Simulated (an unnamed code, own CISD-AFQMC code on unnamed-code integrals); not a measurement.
HBO, SMILES `B=O` (lower singlet) (charge 0, multiplicity 1). This singlet lies 5.04 eV below the relaxed triplet at the level composite: frozen-core CCSD(T) with HF/cc-pV5Z and the correlation energy extrapolated as X^-3 from cc-pVQZ and cc-pV5Z, plus phaseless AFQMC minus CCSD(T) in cc-pVTZ // B3LYP-D3(BJ)/def2-TZVP (unnamed code).

Cartesian coordinates (Å):
```xyz
3

B     -0.0103    -0.0001     0.0000
O      1.1886     0.0072     0.0000
H     -1.1783    -0.0071     0.0000
```
Charge 0, spin multiplicity 1.

Frozen-core correlation energies in cc-pVTZ at a geometry from B3LYP-D3(BJ)/def2-TZVP, on an HF energy of -100.20437 Ha (<S^2> = 0.00). Wave-function levels are from the unnamed code, the walk from an own CISD-AFQMC code on the unnamed code integrals (time step 0.005/Ha, trial state from CCSD amplitudes, largest double 0.05).

| level | correlation energy (mHa) |
|---|---|
| MP2 | -330.6 |
| CCSD | -334.0 |
| CCSD(T) | -348.5 |
| CCSDT(Q) | -349.7 |

Problem. What correlation energy does phaseless AFQMC give, and where does it lie among these levels?

Solution. -349.1 ± 0.4 mHa (one standard error). AFQMC minus each level: MP2 -18.4 mHa, CCSD -15.1 mHa, CCSD(T) -0.5 mHa, CCSDT(Q) +0.6 mHa.
